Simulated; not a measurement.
DFT, PBE, plane waves, the program's default PAW files, spin-polarised: Fe(100) slab of 4 layers, 1x1, C adatom, atoms displaced (Fe4C), unrelaxed, 5 atoms, spin-polarised from a ferromagnetic start (3 μB on Fe). Basis and mesh were picked for this test and aren't claimed converged.

* **cell**: 2.87, 2.87, 15.90 Å; 90, 90, 90°
* **distance to the nearest atom**: 2.01 to 2.45 Å
* **task**: single point
* **k mesh**: 8×8×1
* **hamiltonian.xc**: pbe
* **kind of files**: paw
* **scf.occupations.method**: fermi_dirac
* **scf.occupations.width**: 0.05 eV
* **output.forces**: true
* **magnetization.spin_polarized**: true
* **binding of workers (--pin)**: off
* **k-point pools (--kpoint-pools)**: 1
* **memory maximum (--max-ram)**: 8GiB
* **accuracy**: medium (default)
* **basis.precision**: auto (default)
* **basis.xc_grid**: 2 (default)
* **scf.eigensolver.kind**: auto (default)
* **scf.convergence.dr2_threshold**: 1e-07 (default)
* **scf.lower_state_search**: light (default)
* **k-points after symmetry (for each spin)**: 34
* **bands at the start**: 48
* **electrons**: 68
* **plane waves at Γ**: 2545
* **cutoff (eV)**: 420
* **FFT grid**: 20×20×108
* **symmetry operations**: 1

Settings of this run: scf.mixing.algorithm = auto, scf.mixing.preconditioner = kerker_dos, scf.algorithm = auto; 4 threads.

| iteration | dr2 (eV) | Hψ |
|---|---|---|
| 1 | 8.90e0 | 15798 |
| 2 | 8.96e0 | 4593 |
| 3 | 8.36e0 | 3919 |
| 4 | 1.81e0 | 6140 |
| 5 | 1.42e0 | 5318 |
| 6 | 6.81e-1 | 4967 |
| 7 | 3.45e-1 | 4877 |
| 8 | 3.52e-1 | 4905 |
| 9 | 3.52e-1 | 4158 |
| 10 | 1.60e-1 | 4069 |
| 11 | 1.09e-1 | 5050 |
| 12 | 1.20e-1 | 4944 |
| 13 | 8.74e-2 | 4049 |
| 14 | 5.92e-2 | 4436 |
| … | … | … |
| 26 | 1.29e-3 | 3541 |
| 27 | 6.81e-4 | 4014 |
| 28 | 3.61e-4 | 4409 |
| 29 | 4.38e-4 | 4933 |
| 30 | 1.74e-4 | 4736 |
| 31 | 1.24e-4 | 4517 |
| 32 | 6.05e-5 | 5166 |
| 33 | 1.46e-5 | 4897 |
| … | … | … |
| 44 | 2.13e-7 | 4187 |
| 45 | 1.08e-7 | 4288 |
| 46 | 3.07e-8 | 5219 |
| 47 | 5.32e-8 | 11232 |
| 48 | 5.33e-9 | 10469 |
| 49 | 8.25e-8 | 6280 |
| 50 | 2.20e-7 | 4286 |
| 51 | 2.12e-8 | 8753 |

It converged after 51 SCF iterations (all cycles of the run, searches included).

### Question
Which change of one setting makes this cycle converge in far fewer steps?

### Answer
This is not unique; one that fits is scf.mixing.preconditioner = auto (default) (19 SCF iterations (all cycles of the run, searches included)) or scf.mixing.preconditioner = local_kerker (19 SCF iterations (all cycles of the run, searches included)) or scf.mixing.preconditioner = ldos (19 SCF iterations (all cycles of the run, searches included)), all else kept. The other changes of this size gave: scf.mixing.preconditioner = none (25); scf.mixing.preconditioner = kerker (37). With more settings changed, the fewest of all runs of this system: scf.mixing.preconditioner = auto (default), scf.algorithm = direct_min (10). The first change moves the result by: energy under 0.001 meV/atom, forces (largest component) 0.18 meV/Å, magnetization under 0.001 μB/atom, absolute magnetization under 0.001 μB/atom. Counts are of single runs.

Keys are those of the program.
